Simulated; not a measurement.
# Metal–O bond length (Å)

A. MnO (R-3m), antiparallel moments
B. NiO (distorted rock salt, R-3m), antiparallel moments

Plane-wave PAW calculations with the program, its PAW set soft_1. Each column's cells are at rest at that level. The structures are the rest points that the relaxations reached, not proven lowest. No Hubbard U is applied. Atoms count as bonded under 1.18 times the sum of their covalent radii (1.35 for H and a metal); two metal atoms count in their first shell alone, and not where both have two or more other neighbours (but for close pairs of Ga, In, Hg or Tl). Mean, with the range where bonds differ.

| cell | PBE | r2SCAN (own geometry) |
|---|---|---|
| A | 2.218 | 2.208 |
| B | 2.097 | (withheld) |

Complete the blanks.


- B, r2SCAN (own geometry): 2.082
